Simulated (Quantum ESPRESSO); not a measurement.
# CdTe: field gradients at the nuclei

```xyz
4
Lattice="4.6333 0.0000 0.0000 -2.3166 4.0125 0.0000 0.0000 0.0000 7.6024" Properties=species:S:1:pos:R:3 pbc="T T T"
Cd     0.0000     2.6750     0.0027
Cd     2.3166     1.3375     3.8040
Te     0.0000     2.6750     2.8482
Te     2.3166     1.3375     6.6494
```
Geometry: a computed entry of the Materials Project; it was not checked against measured cells. It is CdTe in P6₃mc; whether this form has been observed was not checked. Stability against distortions was not tested.

Convention: |Vzz| is the largest principal value, η_Q = (Vxx − Vyy)/Vzz, |C_Q| = |eQVzz/h|. Cores are frozen. Te had no test against all-electron runs. Spin–orbit coupling is left out, a limit on Te. The structure is static (0 K, no zero-point motion).

### Question
What do the calculations give at each independent site (field gradients by a PBE PAW density (pw.x of a modified build of Quantum ESPRESSO, JTH datasets) with the all-electron reconstruction of Petrilli and co-workers, 20 Ha, k-mesh 6×6×3 through Γ)?

### Answer
```json
[
 {"site": "Cd (atoms 1, 2)", "site symmetry": "3m", "Vzz (a.u.)": "under 0.02", "η_Q": "–", "∣C_Q∣ (MHz)": "–"},
 {"site": "Te (atoms 3, 4)", "site symmetry": "3m", "Vzz (a.u.)": "0.088", "η_Q": "0.00", "∣C_Q∣ (MHz)": "–"}
]
```
